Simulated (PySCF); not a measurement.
C₃H₇BO₂, SMILES CB(C)C(=O)O. Heavy atoms are numbered as in [CH3:1][B:2]([CH3:3])[C:4](=[O:5])[OH:6]. Hydrogens are named by the atom that carries them.

The structure is a stationary point at B3LYP-D3(BJ)/def2-SVP. The values are those of a single conformer.

The numbers are results of PBE/pcSseg-1 (PySCF), not measurements.

GIAO shieldings, no solvent; atoms alike by connectivity are averaged. δ = σ(ref) − σ: ¹³C against TMS (σ = 182.0 ppm); ¹¹B against BF3 (σ = 83.9 ppm); ¹⁷O against H2O (σ = 334.3 ppm); ¹H against TMS (σ = 31.49 ppm), references at their B3LYP-D3(BJ)/def2-TZVP geometries, non-relativistic.

```csv
atoms,nucleus,count,δ (ppm)
C4,¹³C,1,…
C1 (CH3),¹³C,2,17.7
B2,¹¹B,1,65.1
O5,¹⁷O,1,…
O6 (OH),¹⁷O,1,241.0
H on O6,¹H,1,6.11
H on C1,¹H,6,…
```

Some entries are withheld; supply them. (The exact figures need the calculation; the answer reports its results.)


- O5, δ (ppm): 464.1
- C4, δ (ppm): 190.1
- H on C1, δ (ppm): 1.54
